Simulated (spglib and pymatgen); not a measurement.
This cell was written in a non-standard basis with a shifted origin.

```yaml
crystal:
  lattice:
    - [3.29803, 3.29803, 0.00000]
    - [3.29803, 3.29803, 6.59605]
    - [3.29803, 0.00000, 3.29803]
  atoms:
    - { symbol: Hf, position: [0.25280, 0.33803, 0.58382] }
    - { symbol: Ni, position: [0.87679, 0.96202, 0.08786] }
    - { symbol: Ni, position: [0.38083, 0.96202, 0.58382] }
    - { symbol: Ni, position: [0.87679, 0.96202, 0.58382] }
    - { symbol: Ni, position: [0.87679, 0.46606, 0.07978] }
    - { symbol: Ni, position: [0.50280, 0.58803, 0.58382] }
```

Question: What is the symmetry of this crystal? Give space group, standard cell and sites.

Answer: Cubic, point group -43m, Pearson symbol cF24; the primitive cell holds 6 atoms. Sites, in one of the equivalent choices of origin:

Space group F-43m (No. 216); a = b = c = 6.596 Å, α = β = γ = 90.00°

| atom | site | symmetry | x | y | z |
|---|---|---|---|---|---|
| Hf | 4b | -43m | 0.5000 | 0.5000 | 0.5000 |
| Ni | 16e | .3m | 0.8760 | 0.8760 | 0.8760 |
| Ni | 4c | -43m | 0.2500 | 0.2500 | 0.2500 |

Coordinates from mp-569516 of the Materials Project (computed, not measured). Worked out with spglib and pymatgen to 0.01 Å.
